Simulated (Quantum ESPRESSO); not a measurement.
How field gradients follow strain in Tl₂SnCl₆ (Fm-3m)

```
CELL_PARAMETERS angstrom
      0.00000     5.00889     5.00889
      5.00889     0.00000     5.00889
      5.00889     5.00889     0.00000
ATOMIC_POSITIONS crystal
  Tl 0.75000 0.75000 0.75000
  Tl 0.25000 0.25000 0.25000
  Sn 0.00000 0.00000 0.00000
  Cl 0.75609 0.75609 0.24391
  Cl 0.24391 0.24391 0.75609
  Cl 0.24391 0.75609 0.75609
  Cl 0.75609 0.24391 0.24391
  Cl 0.75609 0.24391 0.75609
  Cl 0.24391 0.75609 0.24391
```
Geometry: a computed entry of the Materials Project; it was not checked against measured cells. It is Tl2SnCl6 in Fm-3m; whether this form has been observed was not checked. Stability against distortions was not tested. Forces on the atoms reach 0.18 eV/Å at this level.

Isotropic strain: all lattice vectors are scaled together, so the volume changes by about three times as much; fractional positions kept.

Method: field gradients by PBE PAW (JTH datasets; density from pw.x of a modified build of Quantum ESPRESSO, gradients reconstructed from it by a script), 25 Ha, k-mesh 4×4×4 through Γ. Values are those of the named site's first atom. Cores are frozen. Against all-electron runs on small test molecules, this scheme's |Vzz| missed by −3 to −9 % on Cl. Tl, Sn had no test against all-electron runs. Spin–orbit coupling is left out, a limit on Tl, Sn.

Unchanged cell: Vzz Cl (a.u.) = 1.548.

Problem. How do these values move along the path (lattice scale factor: 0.98, 1.02)?

Solution. 
```
lattice scale factor  Vzz Cl (a.u.)
--------------------  -------------
0.98                          1.434
1                             1.548
1.02                          1.654
```
